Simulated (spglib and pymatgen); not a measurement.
Space group Pm-3m (No. 221); a = 3.458 Å, b = 3.458 Å, c = 3.458 Å, α = 90.00°, β = 90.00°, γ = 90.00°

```tsv
atom	site	symmetry	x	y	z
Y	1a	m-3m	0.0000	0.0000	0.0000
Cu	1b	m-3m	0.5000	0.5000	0.5000
```

All Y atoms are moved by 0.15 Å along [010], the rest is kept.

### Question
Which space group has the crystal after this change?

### Answer
Tetragonal, point group 4mm (order 8, from 48), Pearson symbol tP2. (No energy is implied.) Sites in one of the equivalent settings:

Space group P4mm (No. 99); a = b = c = 3.4581 Å, α = β = γ = 90.00°

```json
[
 {"atom": "Y", "site": "1a", "symmetry": "4mm", "x": "0.0000", "y": "0.0000", "z": "0.0434"},
 {"atom": "Cu", "site": "1b", "symmetry": "4mm", "x": "0.5000", "y": "0.5000", "z": "0.5000"}
]
```

Coordinates from mp-712 of the Materials Project (computed, not measured). By spglib and pymatgen, symprec 0.01 Å.
